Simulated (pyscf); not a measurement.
Optimised with ωB97X-D3(BJ)/def2-SVP in PySCF. MP2 and CC: frozen core, UHF for open shells. ΔMP2 is the change of the MP2 total energy from the triple- to the quadruple-zeta basis.

### Question
List the bond dissociation enthalpies at 298 K of F–C(F)(Cl)–Cl from CCSD(T)/def2-TZVPP + ΔMP2(QZVPP), from the weakest bond up.

### Answer
C–Cl to F–C•(F)–Cl + Cl•: 80.7 kcal/mol; C–F to F• + F–C•(Cl)–Cl: 113.8 kcal/mol. Ring and multiple bonds, and those that leave no two simple radicals, are not listed. The CCSD(T) − MP2 part came from the unnamed code, without density fitting, on the same reference. Left out: the spin-orbit lowering of Cl, F.
